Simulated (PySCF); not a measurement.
Gas-phase reaction: 2 GaNH₂ + 6 HF → Ga₂F₆ + 4 H₂ + N₂H₂

Energies from PySCF, thermal terms from the rigid-rotor harmonic-oscillator model, ideal gas at 1 bar. † marks an energy on the PBE0/def2-TZVP geometry and frequencies; other levels use their own. CCSD(T) freezes the core. 6-31G* has spherical d functions here. All species are closed-shell singlets. B3LYP is the form with VWN-RPA correlation. Ga: all electrons, no relativistic terms. GaNH₂, Ga₂F₆: computed as isolated molecules; such fragments, hydroxides, amides, oligomers or adducts are transient or little studied in the gas. CCSD(T) isn't extrapolated to the basis-set limit. The harmonic model lacks anharmonicity and excited electronic states, which grow with temperature; levels with a mode under 35 cm⁻¹ are left out. Soft modes under 120 cm⁻¹ make the harmonic entropy rough for Ga₂F₆.

ΔH° and ΔS° at 298 K: B3LYP/6-31G* -609 kJ, -381 J/K; B3LYP/def2-TZVP† -314 kJ, -377 J/K; CCSD(T)/def2-SVP† -477 kJ, -377 J/K.

With the heat capacities included, give log10 K (1 bar) at 500, 600, 800, 1400, 1800 K from B3LYP/6-31G*, B3LYP/def2-TZVP†, CCSD(T)/def2-SVP†.


```tsv
T (K)	B3LYP/6-31G*	B3LYP/def2-TZVP†	CCSD(T)/def2-SVP†
500	43.9	13.3	30.3
600	33.4	8.0	22.2
800	20.5	1.4	12.1
1400	4.3	-6.5	-0.4
1800	-0.4	-8.6	-3.9
```
